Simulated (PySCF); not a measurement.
Gas-phase reaction: SnO + 2 H + F2 → SnH2F2 + O

Energies from PySCF, thermal terms from the rigid-rotor harmonic-oscillator model, ideal gas at 1 bar. † marks an energy on the PBE0/def2-TZVP geometry and frequencies; other levels use their own. MP2 and CCSD(T) freeze the core. Open shells (unrestricted): H (multiplicity 2), O (multiplicity 3); the rest are closed-shell singlets. Spin-orbit splitting is ignored; it lowers the true energy and changes the entropy of O. B3LYP is the form with VWN-RPA correlation. Sn: scalar-relativistic def2 core potential, no spin-orbit coupling. SnH2F2: computed as isolated molecules; such fragments, hydroxides, amides, oligomers or adducts are transient or little studied in the gas. MP2 isn't extrapolated to the basis-set limit. CCSD(T) isn't extrapolated to the basis-set limit. Warning, large T1 diagnostic: SnO (CCSD(T)/def2-SVP†).

| level | ΔH°(298 K), kJ |
|---|---|
| B3LYP/def2-TZVP† | -680 |
| CCSD(T)/def2-SVP† | -693 |
| M06-2X/def2-TZVP† | (withheld) |
| MP2/def2-SVP† | -660 |
| PBE/def2-SVP | -577 |
| PBE/def2-TZVP† | (withheld) |
| PBE0/def2-QZVP† | (withheld) |
| PBE0/def2-SVP† | (withheld) |
| ωB97M-V/def2-TZVP† | -710 |
| ωB97X-V/def2-TZVP† | -719 |

Q: Complete the blanks.

A: 
- M06-2X/def2-TZVP†, ΔH°(298 K), kJ: -744
- PBE/def2-TZVP†, ΔH°(298 K), kJ: -593
- PBE0/def2-QZVP†, ΔH°(298 K), kJ: -698
- PBE0/def2-SVP†, ΔH°(298 K), kJ: -684
